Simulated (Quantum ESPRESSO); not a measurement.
**Worked example: self-consistent single point of CoO (P1, 2 atoms in the cell) in Quantum ESPRESSO**

Method: PBE, GBRV 1.5 ultrasoft (PBE) pseudopotentials (plane waves; Quantum ESPRESSO).

The input file:

```fortran
&CONTROL
   calculation = 'scf',
   prefix = 'scf',
   outdir = './tmp/',
   pseudo_dir = './',
   tprnfor = .true.,
   tstress = .true.,
/
&SYSTEM
   ibrav = 0,
   celldm(1) = 5.4893171273,
   nat = 2,
   ntyp = 2,
   ecutwfc = 50,
   ecutrho = 400,
   occupations = 'smearing',
   smearing = 'methfessel-paxton',
   degauss = 0.0147,
   nspin = 2,
   starting_magnetization(2) = 0.176,
/
&ELECTRONS
   conv_thr = 1.0e-11,
   mixing_beta = 0.5,
/
ATOMIC_SPECIES
O     15.9990  o_pbe_v1.2.uspp.F.UPF
Co    58.9332  co_pbe_v1.2.uspp.F.UPF
ATOMIC_POSITIONS {angstrom}
O    -0.0007435549   -0.0385765308   -0.0538255679
Co    2.0547625549    2.0925955308    2.1078445679
K_POINTS {automatic}
10 10 10  0 0 0
CELL_PARAMETERS {alat}
   0.0000000000     0.7071067812     0.7071067812
   0.7071067812     0.0000000000     0.7071067812
   0.7071067812     0.7071067812     0.0000000000
```

Log, with long lists cut:

```
     G-vector sticks info
     --------------------
     sticks:   dense  smooth     PW     G-vecs:    dense   smooth      PW
     Sum         835     421    139                15665     5601    1067

     bravais-lattice index     =            0
     lattice parameter (alat)  =       5.4893  a.u.
     unit-cell volume          =     116.9607 (a.u.)^3
     number of atoms/cell      =            2
     number of atomic types    =            2
     number of electrons       =        23.00
     number of Kohn-Sham states=           16
     kinetic-energy cutoff     =      50.0000  Ry
     charge density cutoff     =     400.0000  Ry
     scf convergence threshold =      1.0E-11
     mixing beta               =       0.5000
     number of iterations used =            8  plain     mixing
     Exchange-correlation= SLA  PW   PBE  PBE
                           (   1   4   3   4   0   0   0)

     crystal axes: (cart. coord. in units of alat)
               a(1) = (   0.000000   0.707107   0.707107 )
               a(2) = (   0.707107   0.000000   0.707107 )
               a(3) = (   0.707107   0.707107   0.000000 )

     reciprocal axes: (cart. coord. in units 2 pi/alat)
               b(1) = ( -0.707107  0.707107  0.707107 )
               b(2) = (  0.707107 -0.707107  0.707107 )
               b(3) = (  0.707107  0.707107 -0.707107 )

     ./o_pbe_v1.2.uspp.F.UPF
     Pseudo is Ultrasoft + core correction, Zval =  6.0
     Using radial grid of  737 points,  5 beta functions with:
     Q(r) pseudized with  8 coefficients,  rinner =    0.900   0.900   0.900
                                                       0.900   0.900

     ./co_pbe_v1.2.uspp.F.UPF
     Pseudo is Ultrasoft + core correction, Zval = 17.0
     Using radial grid of  863 points,  6 beta functions with:
     Q(r) pseudized with  8 coefficients,  rinner =    1.200   1.200   1.200
                                                       1.200   1.200

     atomic species   valence    mass     pseudopotential
     O                 6.00    15.99900     O ( 1.00)
     Co               17.00    58.93320     Co( 1.00)

     Starting magnetic structure
     atomic species   magnetization
     O               0.000
     Co              0.176

     No symmetry found

   Cartesian axes

     site n.     atom                  positions (alat units)
         1        O      tau(   1) = (  -0.0002560  -0.0132802  -0.0185297  )
         2        Co     tau(   2) = (   0.7073628   0.7203870   0.7256365  )

     number of k points=   504  Methfessel-Paxton smearing, width (Ry)=  0.0147

     Number of k-points >= 100: set verbosity='high' to print them.

     Dense  grid:    15665 G-vectors     FFT dimensions: (  36,  36,  36)

     Smooth grid:     5601 G-vectors     FFT dimensions: (  25,  25,  25)

     Initial potential from superposition of free atoms

     starting charge      22.0000, renormalised to      23.0000

     Self-consistent Calculation

     iteration #  1     ecut=    50.00 Ry     beta= 0.50
     Davidson diagonalization with overlap
     ethr =  1.00E-02,  avg # of iterations =  2.7

     total energy              =    -327.45990998 Ry
     estimated scf accuracy    <       6.12127809 Ry

     total magnetization       =     2.95 Bohr mag/cell
     absolute magnetization    =     3.00 Bohr mag/cell

     iteration #  2     ecut=    50.00 Ry     beta= 0.50
     Davidson diagonalization with overlap
     ethr =  1.00E-02,  avg # of iterations =  2.9

     total energy              =    -328.72912572 Ry
     estimated scf accuracy    <      19.01038066 Ry

     total magnetization       =     0.12 Bohr mag/cell
     absolute magnetization    =     0.15 Bohr mag/cell

     iteration #  3     ecut=    50.00 Ry     beta= 0.50
     Davidson diagonalization with overlap
     ethr =  1.00E-02,  avg # of iterations =  2.0

     total energy              =    -330.69359797 Ry
     estimated scf accuracy    <       0.06336223 Ry

     total magnetization       =     2.75 Bohr mag/cell
     absolute magnetization    =     2.75 Bohr mag/cell

   [... 13 blocks of this kind left out ...]

     iteration # 17     ecut=    50.00 Ry     beta= 0.50
     Davidson diagonalization with overlap
     ethr =  1.22E-12,  avg # of iterations =  2.0

     total energy              =    -330.70614147 Ry
     estimated scf accuracy    <          1.7E-11 Ry

     total magnetization       =     2.75 Bohr mag/cell
     absolute magnetization    =     2.77 Bohr mag/cell

     iteration # 18     ecut=    50.00 Ry     beta= 0.50
     Davidson diagonalization with overlap
     ethr =  1.00E-13,  avg # of iterations =  1.6

     Magnetic moment per site  (integrated on atomic sphere of radius R)
     atom   1 (R=0.277)  charge=  5.4134  magn=  0.2909
     atom   2 (R=0.277)  charge= 14.2461  magn=  2.2995

     End of self-consistent calculation

     Number of k-points >= 100: set verbosity='high' to print the bands.

     the Fermi energy is    16.1403 ev

!    total energy              =    -330.70614147 Ry
     estimated scf accuracy    <          1.1E-12 Ry
     smearing contrib. (-TS)   =      -0.00055620 Ry
     internal energy E=F+TS    =    -330.70558527 Ry

     The total energy is F=E-TS. E is the sum of the following terms:
     one-electron contribution =    -170.75020619 Ry
     hartree contribution      =     100.54547193 Ry
     xc contribution           =     -40.14825064 Ry
     ewald contribution        =    -220.35260037 Ry

     total magnetization       =     2.75 Bohr mag/cell
     absolute magnetization    =     2.77 Bohr mag/cell

     convergence has been achieved in  18 iterations

     Forces acting on atoms (cartesian axes, Ry/au):

     atom    1 type  1   force =     0.00012737    0.00929788    0.01643126
     atom    2 type  2   force =    -0.00012737   -0.00929788   -0.01643126

     Total force =     0.026700     Total SCF correction =     0.000001

          total   stress  (Ry/bohr**3)                   (kbar)     P=      229.52
   0.00136042  -0.00000165  -0.00000240          200.12       -0.24       -0.35
  -0.00000165   0.00156129  -0.00012831           -0.24      229.67      -18.88
  -0.00000240  -0.00012831   0.00175894           -0.35      -18.88      258.75

   JOB DONE.
```

The run converged in 18 iterations.

The starting cell was generated: these elements placed on a structure prototype, without a prior relaxation; it need not be a known phase or ordering of this composition. Its atoms were displaced at random from the sites of space group no. 225. With one magnetic atom in the cell only a parallel order is possible. With a pressure of about 23 GPa the cell is away from its equilibrium volume at this level.

Cost on one core of a shared machine: roughly 6 min.
